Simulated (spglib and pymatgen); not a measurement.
```
CsSnI3
1.0
    8.66039     0.00000     0.00000
    0.00000     8.66039     0.00000
    0.00000     0.00000     6.36120
Cs Sn I
2 2 6
Cartesian
  0.00000   4.33019   0.00000
  4.33019   0.00000   0.00000
  4.33019   4.33019   3.18060
  0.00000   0.00000   3.18060
  6.98538   6.00520   3.18060
  1.67501   2.65519   3.18060
  2.65519   6.98538   3.18060
  6.00520   1.67501   3.18060
  4.33019   4.33019   0.00000
  0.00000   0.00000   0.00000
```

Task: Give the reciprocal lattice vectors (with 2π) and the volume of the Brillouin zone.

Result: rows in 1/Å:
```
0.7255  0.0000  0.0000
0.0000  0.7255  0.0000
0.0000  0.0000  0.9877
```

Zone volume 0.5199 Å⁻³.

Task: Reduce the Γ-centred 4×4×5 Monkhorst–Pack mesh by symmetry and time reversal: how many points are left?

Result: 18 of 80.

The structure is the DFT-relaxed one (GGA, GGA+U or r2SCAN) of Materials Project entry mp-616378. Worked out with spglib and pymatgen to 0.01 Å.
